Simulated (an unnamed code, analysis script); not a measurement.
# FePt (Tetraferroplatinum): E(M) from dE/dM

For FePt (Tetraferroplatinum), rebuild E(M) from the holding fields alone, and find where a free run should settle.

Method: PBE, PAW set soft_1, in the unnamed code.

## (1) The structure

The structure is tetragonal, space group P4/mmm (No. 123). Conventional cell: a = 2.724 Å, b = 2.724 Å, c = 3.720 Å, α = 90.00°, β = 90.00°, γ = 90.00°. Fe has 8 Pt at 2.68 Å and 4 Fe at 2.72 Å nearest. Pt has 8 Fe at 2.68 Å and 4 Pt at 2.72 Å nearest. Farther neighbours are not listed.

## (2) One of the runs

The input, input.yaml:

```yaml
crystal:
  lattice:
    - [2.7235, 0.0, 0.0]
    - [0.0, 2.7235, 0.0]
    - [0.0, 0.0, 3.72]
  atoms:
    - { symbol: Fe, position: [0.0, 0.0, 0.0], spin: 0.444 }
    - { symbol: Pt, position: [0.5, 0.5, 0.5] }
magnetization:
  spin_polarized: true
  initial_magnetization: 0.444
  spin_locking: { lock_magnetization: hard }
kpoints:
  mp_grid: { grid: [14, 14, 10] }
hamiltonian:
  xc: pbe
  pseudopotentials: { kind: paw, paw: { folder: soft_1 } }
scf:
  occupations: { method: fermi_dirac, width: 0.05 }
  max_iter: 120
  convergence: { dr2_threshold: 1.0e-08 }
  lower_state_search: "off"
basis:
  ecutwfc: 420.0
```

Command:

```sh
$ dft run input.yaml --threads 1 --pin off --max-ram 2560MiB --backend cpu --events-out ev --progress --plain --runs-dir out
```

Numbers of over 12 decimals in the logs are rounded to 6 here.

What it wrote:

```text
Engine: dft, aarch64-unknown-linux-gnu
Pseudopotentials: kind: paw
Pseudopotential: Fe, paw, valence charge 16, recommended cutoff 420 eV (normal), soft_1/Fe.paw
Pseudopotential: Pt, paw, valence charge 18, recommended cutoff 420 eV (normal), soft_1/Pt.paw
Functional definition: PBE
  parameter kappa = 0.804
  parameter beta = 0.066725
  exchange = pbe_x(kappa = kappa, mu = beta*pi^2/3)
[...]
E_nonlocal   = 492.340080
  E_hartree    = 1460.660296
  E_xc         = -342.177158
  E_vxc        = -412.481607  (∫ρ·V_xc dr)
  E_paw        = -10864.474479  (= ΣΔE_a)
  E_vpaw       = -641.383017  (= ΣTr[D̂ρ^β])
  E_aug_tail   = 0.000079  (compensation charges beyond the density's cutoff)
  E_ewald      = -5020.174440
  E_smearing   = -0.036734  (= −TS)
  E_closure    = 0.000000  (closes the sum)
  Σ components = -17004.945626   (vs F -17004.945626, Δ=0.00e0)
[key lines of the parts left out:]
SCF converged after 20 iterations
Magnetization: 0.4440 μB (17.2220 up, 16.7780 down)
Free energy (F): -17004.945626 eV
Fermi energy:    20.380868 (↑ 20.287017, ↓ 20.474719) eV
```

It took 25 s on 1 thread of Arm Neoverse V1, shared host; peak memory 0.42 GiB.

## (3) The table

The runs differ in the fixed total moment M alone. Energies count from a run without spin. The field is B = (E_F↑ − E_F↓)/2μB.

| M (μB a cell) | E (meV a cell) | B (T) |
| --- | --- | --- |
| 0.444 | -22.63 | -1621 |
| 0.889 | -80.80 | -2874 |
| 1.333 | -171.98 | -4278 |
| 1.778 | -301.21 | -5674 |
| 2.222 | -456.38 | -6216 |
| 2.667 | -611.23 | -5546 |
| 3.111 | -719.53 | -2303 |
| 3.556 | ? | 3768 |
| 4 | -499.14 | 12827 |

Wanted: E at M = 3.556 μB.

## (4) The relation

Moving δN electrons from the down to the up channel costs (E_F↑ − E_F↓) δN and raises M by 2 μB δN, so dE/dM = (E_F↑ − E_F↓)/2μB = B, and one tesla is 0.05788 meV per μB. Between neighbours the trapezoid rule gives ΔE ≈ ½ (B₁ + B₂) ΔM × 0.05788:

| from M | to M | ΔE by the rule (meV) | ΔE of the runs (meV) |
| --- | --- | --- | --- |
| 0.444 | 0.889 | -57.90 | -58.17 |
| 0.889 | 1.333 | -91.91 | -91.18 |
| 1.333 | 1.778 | -128.17 | -129.23 |
| 1.778 | 2.222 | -152.79 | -155.16 |
| 2.222 | 2.667 | -151.48 | -154.86 |
| 2.667 | 3.111 | -100.86 | -108.30 |
| 3.111 | 3.556 | 18.87 | ? |
| 3.556 | 4 | 213.25 | ? |

So E(3.556) ≈ -719.53 + ½ × (-2303 + 3768) × 0.445 × 0.05788 = -700.7 meV.

## (5) Where the field vanishes

B changes sign from negative to positive between 3.111 and 3.556 μB, a minimum of E. Linear interpolation puts B = 0 at M = 3.111 + 2303 × 0.445 / 6071 = 3.28 μB.

## (6) Results

```json
{
  "predicted energy": "-701 meV",
  "computed energy": "-702 meV",
  "moment at B = 0, by hand and by a free run": "3.28 and 3.28 μB"
}
```

**Reading.** The rule predicts -700.7 meV, and the run gave -702.0 meV; the trapezoid rule takes B as linear between the points. A free run settled at 3.28 μB, against 3.28 μB by hand. Only parallel starts were used; spin–orbit coupling and spin fluctuations are left out. Energies are free energies at a smearing of 0.05 eV, and with partly filled levels differences shift, at times strongly, as the smearing goes to zero. In doubt: the program's search for lower states was switched off, so a lower magnetic state than those reached may exist.

[Logs and program files are shortened in this print: banners, set-up blocks, solver, clock and traceback lines can be left out without a mark of their own.]

[Logs are printed without paths, hosts, clocks, repeated set-up lines and the standing remarks that a program may print on its own settings, such as how far it seeks lower states.]

[Hosts, paths, dates, database ids (printed as entryN), source tags and the programs' standing remarks are cut or masked in the printed files.]
